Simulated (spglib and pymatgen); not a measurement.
Simulated powder pattern, Co Kα, λ = 1.79026 Å (kinematic, ideal powder, no thermal factors, no anomalous dispersion; the 14 strongest lines at most, above 1 %, up to 2θ = 90°):

```csv
2θ (°),I/Imax (%)
27.28,2.6
28.30,9.6
35.25,2.9
45.14,100
48.84,2.6
50.71,36
56.28,13
58.53,1.6
59.08,3.1
68.17,1.1
73.06,1.8
74.54,12
79.14,20
```

Question: Pick the candidate that matches the pattern.
A) TlCl, Fm-3m (No. 225), a = b = c = 6.4391 Å, α = β = γ = 90.00°
B) TlPd3, I4/mmm (No. 139), a = b = 4.1807 Å, c = 7.5923 Å, α = β = γ = 90.00°
C) TlI, Pm-3m (No. 221), a = b = c = 4.2382 Å, α = β = γ = 90.00°
D) TlPd2, Pnma (No. 62), a = 5.8536 Å, b = 4.2671 Å, c = 8.6001 Å, α = β = γ = 90.00°

Answer: B, TlPd3, I4/mmm (No. 139), a = b = 4.1807 Å, c = 7.5923 Å, α = β = γ = 90.00°

Other candidates: TlPd2, DFT-relaxed, Materials Project mp-1101944; TlI, DFT-relaxed, Materials Project mp-23197; TlCl, DFT-relaxed, Materials Project mp-569639.

The structure is the DFT-relaxed one (GGA, GGA+U or r2SCAN) of Materials Project entry mp-571030. (spglib and pymatgen; tolerance 0.01 Å.)
